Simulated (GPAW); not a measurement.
## 1T-MgBrI monolayer in an electric field

Aim: the dipole that a field along the normal induces in 1T-MgBrI monolayer.

Main program and level: GPAW 26.7.0; GPAW, PAW setups; layer in a repeated cell with vacuum, relaxation of atoms and in-plane cell, in the first sound run; inputs show where later runs differ.

Report form: the programs' logs are mostly left out.

**1. The starting structure**

The cell holds 3 atoms: 1 I, 1 Mg and 1 Br. Cell: a = 4.040 Å, b = 4.040 Å, c = 18.510 Å, α = 90.0°, β = 90.0°, γ = 120.0°. Vacuum lies along c.

Structure file:

```
I Mg Br
1.0
     4.04000    0.00000    0.00000
    -2.02000    3.49874    0.00000
     0.00000    0.00000   18.50960
I Mg Br
1 1 1
Direct
  0.66667 0.33333 0.43221
  0.00000 0.00000 0.51086
  0.33333 0.66667 0.56779
```

**2. Relaxation**

The atoms are relaxed first, since the surface dipole, and with it the work function, follows the positions of the outer layers.

The input, run.py:

```python
import json
import numpy as np
from ase import Atoms
from ase.filters import FrechetCellFilter
from ase.optimize import BFGS
from gpaw import GPAW, PW

slab = Atoms(
    ['I', 'Mg', 'Br'],
    positions=[
        [2.02000, 1.16625, 8.00000],
        [0.00000, 0.00000, 9.45575],
        [-0.00000, 2.33250, 10.50956]],
    cell=[[4.04, 0.0, 0.0], [-2.02, 3.49874, 0.0], [0.0, 0.0, 18.5096]],
    pbc=[True, True, True])

slab.calc = GPAW(mode=PW(600), xc='PBE', kpts={'size': (9, 9, 1), 'gamma': True},
                 occupations={'name': 'fermi-dirac', 'width': 0.05}, nbands='200%',
                 convergence={'density': 1e-05}, maxiter=200,
                 symmetry={'tolerance': 1e-3}, txt='slab.txt')
result = {}
# The in-plane cell is free; stress needs a cell that repeats along all three vectors
path = []
opt = BFGS(FrechetCellFilter(slab, mask=[1, 1, 0, 0, 0, 1]), maxstep=0.2)
opt.attach(lambda: path.append((slab.get_potential_energy(), slab.positions.tolist(), slab.get_forces().tolist())))
result['relaxed'] = bool(opt.run(fmax=0.02, steps=45))
result['path'] = path
result['cell'] = slab.cell.tolist()
print('in-plane lattice', slab.cell.cellpar().round(4)[[0, 1, 5]])
energy = slab.get_potential_energy()
fermi = slab.calc.get_fermi_level()
v = slab.calc.get_electrostatic_potential().mean((0, 1)) - fermi
n = slab.calc.get_pseudo_density().mean((0, 1))
L = slab.cell[2, 2]
z = np.arange(len(v)) * L / len(v)
low, high = slab.positions[:, 2].min(), slab.positions[:, 2].max()
below, above = np.interp([low - 5.8, high + 5.8], z, v)
slopes = [np.interp(x, z, np.gradient(v, z)) for x in (low - 5.8, high + 5.8)]
eps = np.array([[slab.calc.get_eigenvalues(k, s) for k in range(len(slab.calc.get_ibz_k_points()))]
                for s in range(slab.calc.get_number_of_spins())]) - fermi
top, bottom = eps[eps < 0].max(), eps[eps > 0].min()
dipole = slab.get_dipole_moment()[2]
print(f'energy {energy:.4f} eV, Fermi level {fermi:.4f} eV, dipole {dipole:.5f} e A')
print(f'potential 5.8 A off the faces, from the Fermi level: lower {below:.4f} eV, upper {above:.4f} eV')
print(f'slope of the potential there: lower {slopes[0]:.5f}, upper {slopes[1]:.5f} eV/A')
print(f'nearest levels on the mesh: {top:.4f} and {bottom:.4f} eV')
print('magnetic moment', round(slab.get_magnetic_moment(), 3))
result.update(energy=energy, fermi=fermi, dipole=dipole, below=below, above=above, slopes=slopes, edges=[top, bottom],
              z=z.tolist(), v=v.tolist(), n=n.tolist(), positions=slab.positions.tolist(),
              forces=slab.get_forces(apply_constraint=False).tolist(), moments=slab.get_magnetic_moments().tolist())
json.dump(result, open('result.json', 'w'))
```

Started as:

```
$ OMP_NUM_THREADS=1 OPENBLAS_NUM_THREADS=1 python run.py
```

Elapsed: 8.6 min, on 1 thread of Intel Xeon Platinum 8488C (Sapphire Rapids), shared host; peak memory 0.4 GiB.

This step gave:

| Property | Result |
| --- | --- |
| dipole along the normal | -0.006332 e·Å |
| levels nearest the Fermi level on the mesh | -1.904, 1.657 eV from the Fermi level |

The electrostatic potential energy of an electron (without an applied field's), less the Fermi level, planar mean by z:

```
z (Å)  electrostatic potential energy of an electron (without an applied field's), less the Fermi level, planar mean (eV)
    0                                                                                                                4.39
    1                                                                                                                4.39
    2                                                                                                                4.38
    3                                                                                                                4.38
    4                                                                                                                4.37
    5                                                                                                                4.35
    6                                                                                                                4.00
    7                                                                                                               -2.37
    8                                                                                                               -11.9
    9                                                                                                               -3.54
   10                                                                                                               -3.44
   11                                                                                                               -10.2
   12                                                                                                                3.32
   13                                                                                                                4.37
   14                                                                                                                4.41
   15                                                                                                                4.41
   16                                                                                                                4.40
   17                                                                                                                4.40
   18                                                                                                                4.40
```

The pseudo valence density, planar mean oscillates, so the rows of the table below give means over windows of 1.06 Å about each position, cut where the curve ends. Its maxima inside the range that stand out by 2 % of the span (Å: e/Å³): 7.2: 0.271, 8.3: 0.294, 9.3: 0.953, 10.6: 0.309. Its minima: 7.8: 0.145, 8.8: 0.189, 10.0: 0.237.

Pseudo valence density, planar mean against z; means over each step:

z (Å), pseudo valence density, planar mean (e/Å³) and a bar:
```
     3.71      0.000 
     4.77      0.001 
     5.83      0.016 #
     6.89      0.177 ###########
     7.95      0.224 ##############
     9.01      0.483 ##############################
    10.07      0.374 #######################
    11.13      0.262 ################
    12.19      0.051 ###
    13.25      0.002 
    14.31      0.000
```

The relaxation lowered the energy of the cell by 0.699 eV (energies extrapolated to zero smearing; the optimiser's log prints free energies). The largest force left on a free atom is 0.0056 eV/Å.

**3. The slab's potential**

With the geometry fixed, the planar mean of the potential gives the vacuum level on each side.

This step: GPAW, PAW setups; slab in vacuum (GPAW 26.7.0).

The cell differs from the one that the last finished run ended in (c 18.510 → 19.170 Å).

Changes to run.py since step 2:

```diff
@@ -3,4 +3,2 @@
 from ase import Atoms
-from ase.filters import FrechetCellFilter
-from ase.optimize import BFGS
 from gpaw import GPAW, PW
@@ -10,21 +8,14 @@
     positions=[
-        [2.02000, 1.16625, 8.00000],
-        [0.00000, 0.00000, 9.45575],
-        [-0.00000, 2.33250, 10.50956]],
-    cell=[[4.04, 0.0, 0.0], [-2.02, 3.49874, 0.0], [0.0, 0.0, 18.5096]],
-    pbc=[True, True, True])
+        [2.02805, 1.17090, 8.00000],
+        [0.00000, -0.00000, 9.72909],
+        [0.00000, 2.34180, 11.17007]],
+    cell=[[4.05611, -0.0, 0.0], [-2.02805, 3.51269, 0.0], [0.0, 0.0, 19.1701]],
+    pbc=[True, True, False])
 
-slab.calc = GPAW(mode=PW(600), xc='PBE', kpts={'size': (9, 9, 1), 'gamma': True},
+slab.calc = GPAW(mode=PW(400), xc='PBE', kpts={'size': (9, 9, 1), 'gamma': True},
                  occupations={'name': 'fermi-dirac', 'width': 0.05}, nbands='200%',
                  convergence={'density': 1e-05}, maxiter=200,
+                 poissonsolver={'dipolelayer': 'xy'},
                  symmetry={'tolerance': 1e-3}, txt='slab.txt')
 result = {}
-# The in-plane cell is free; stress needs a cell that repeats along all three vectors
-path = []
-opt = BFGS(FrechetCellFilter(slab, mask=[1, 1, 0, 0, 0, 1]), maxstep=0.2)
-opt.attach(lambda: path.append((slab.get_potential_energy(), slab.positions.tolist(), slab.get_forces().tolist())))
-result['relaxed'] = bool(opt.run(fmax=0.02, steps=45))
-result['path'] = path
-result['cell'] = slab.cell.tolist()
-print('in-plane lattice', slab.cell.cellpar().round(4)[[0, 1, 5]])
 energy = slab.get_potential_energy()
```

Elapsed: 19 s, on 1 thread; peak memory 0.22 GiB.

Numbers from this step:

- dipole along the normal: -0.004695 e·Å
- levels nearest the Fermi level on the mesh: -1.979, 1.583 eV from the Fermi level
- upper work function: 4.350 eV
- lower work function: 4.289 eV
- upper ionisation energy: 6.329 eV

The electrostatic potential energy of an electron (without an applied field's), less the Fermi level, planar mean by z:

```
z (Å)  electrostatic potential energy of an electron (without an applied field's), less the Fermi level, planar mean (eV)
  0.0                                                                                                                4.32
  0.5                                                                                                                4.29
  1.0                                                                                                                4.29
  1.5                                                                                                                4.29
  2.0                                                                                                                4.29
  2.5                                                                                                                4.29
  3.0                                                                                                                4.29
  3.5                                                                                                                4.29
  4.0                                                                                                                4.29
  4.5                                                                                                                4.29
  5.0                                                                                                                4.28
  5.5                                                                                                                4.26
  6.0                                                                                                                4.15
  6.5                                                                                                                3.65
  7.0                                                                                                                1.45
  7.5                                                                                                               -6.45
  8.0                                                                                                               -16.1
  8.5                                                                                                               -7.71
  9.0                                                                                                               -2.49
  9.5                                                                                                               -5.03
 10.0                                                                                                               -4.96
 10.5                                                                                                               -4.01
 11.0                                                                                                               -10.6
 11.5                                                                                                               -6.74
 12.0                                                                                                                1.41
 12.5                                                                                                                3.74
 13.0                                                                                                                4.23
 13.5                                                                                                                4.32
 14.0                                                                                                                4.34
 14.5                                                                                                                4.35
 15.0                                                                                                                4.35
 15.5                                                                                                                4.35
 16.0                                                                                                                4.35
 16.5                                                                                                                4.35
 17.0                                                                                                                4.35
 17.5                                                                                                                4.35
 18.0                                                                                                                4.35
 18.5                                                                                                                4.35
 19.0                                                                                                                4.33
```

The pseudo valence density, planar mean oscillates, so the rows of the table below give means over windows of 1.07 Å about each position, cut where the curve ends. Its maxima inside the range that stand out by 2 % of the span (Å: e/Å³): 7.5: 0.267, 8.5: 0.301, 9.8: 0.963, 10.9: 0.311. Its minima: 8.1: 0.153, 9.2: 0.198, 10.4: 0.245.

The pseudo valence density, planar mean by z; means over each step:

```
z (Å)  pseudo valence density, planar mean (e/Å³)
 3.74                                      1.3e-5
 4.81                                      3.2e-4
 5.88                                     0.00798
 6.95                                       0.128
 8.02                                       0.219
 9.09                                       0.352
10.16                                       0.496
11.23                                       0.282
12.30                                      0.0859
13.37                                     0.00348
14.44                                      1.2e-4
15.51                                      4.2e-6
```

The layer is gapped, so the Fermi level lies somewhere inside the gap, set by smearing and numerics, and these work functions are no property of the material; the band edges below the vacuum level are. The potential is flat to 2.2e-5 eV/Å where it is read, so the vacuum is wide enough.

(Continued in part 2 of 3.)

[Logs are printed without paths, hosts, clocks, repeated set-up lines and the standing remarks that a program may print on its own settings, such as how far it seeks lower states.]

[Hosts, paths, dates, database ids (printed as entryN), source tags and the programs' standing remarks are cut or masked in the printed files.]
